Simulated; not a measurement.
Pair distribution function (total) of Ge (diamond structure), cell Ge64, begun in the crystal structure, held near 7 GPa [in the run: it stayed crystalline; mean temperature 280 K (target 300 K); density 5.52 g/cm³, volume -3 % from the start crystal's; Γ point only, which a denser mesh shifts by -0.3 GPa in pressure and 0.05 eV/Å in forces], from MD at 280 K. Method: PBE (plane waves, PAW). Volume per atom 21.85 Å³, mean pressure 7.0 GPa.

```
r (Å) | g(r)
     1.54 |  0.00
     1.58 |  0.00
     1.62 |  0.00
     1.66 |  0.00
     1.70 |  0.00
     1.74 |  0.00
     1.78 |  0.00
     1.82 |  0.00
     1.86 |  0.00
     1.90 |  0.00
     1.94 |  0.00
     1.98 |  0.00
     2.02 |  0.00
     2.06 |  0.00
     2.10 |  0.00
     2.14 |  0.00
     2.18 |  0.00
     2.22 |  0.00
     2.26 |  0.04
     2.30 | ## 0.49
     2.34 | ######### 2.67
     2.38 | ####################### 6.44
     2.42 | ############################## 8.57
     2.46 | ####################### 6.70
     2.50 | ############ 3.35
     2.54 | #### 1.03
     2.58 | # 0.21
     2.62 |  0.04
     2.66 |  0.00
     2.70 |  0.00
     2.74 |  0.00
     2.78 |  0.00
     2.82 |  0.00
     2.86 |  0.00
     2.90 |  0.00
     2.94 |  0.00
     2.98 |  0.00
     3.02 |  0.00
     3.06 |  0.00
     3.10 |  0.00
     3.14 |  0.00
     3.18 |  0.00
     3.22 |  0.00
     3.26 |  0.00
     3.30 |  0.00
     3.34 |  0.00
     3.38 |  0.00
     3.42 |  0.00
     3.46 |  0.00
     3.50 |  0.00
     3.54 |  0.01
     3.58 |  0.03
     3.62 |  0.08
     3.66 | # 0.20
     3.70 | # 0.42
     3.74 | ### 0.92
     3.78 | ##### 1.53
     3.82 | ######### 2.43
     3.86 | ############ 3.30
     3.90 | ############## 4.09
     3.94 | ################ 4.51
     3.98 | ############### 4.42
     4.02 | ############## 3.87
     4.06 | ########## 2.99
     4.10 | ####### 2.10
     4.14 | ##### 1.29
     4.18 | ## 0.71
     4.22 | # 0.37
     4.26 | # 0.23
     4.30 | # 0.26
     4.34 | # 0.39
     4.38 | ## 0.64
     4.42 | ### 0.92
     4.46 | ##### 1.33
     4.50 | ###### 1.74
     4.54 | ######## 2.15
     4.58 | ######### 2.47
     4.62 | ######### 2.59
     4.66 | ######### 2.59
     4.70 | ######## 2.41
     4.74 | ####### 2.04
     4.78 | ###### 1.61
     4.82 | #### 1.18
     4.86 | ### 0.79
     4.90 | ## 0.50
     4.94 | # 0.29
     4.98 | # 0.15
     5.02 |  0.08
     5.06 |  0.03
     5.10 |  0.01
```

Problem. State where the first shell ends and the number of neighbours in it.

Solution. g is nil from 2.7 to 3.5 Å, so any cut there serves; 4.0 neighbours in the shell, from n = 4πρ∫r²g(r)dr.
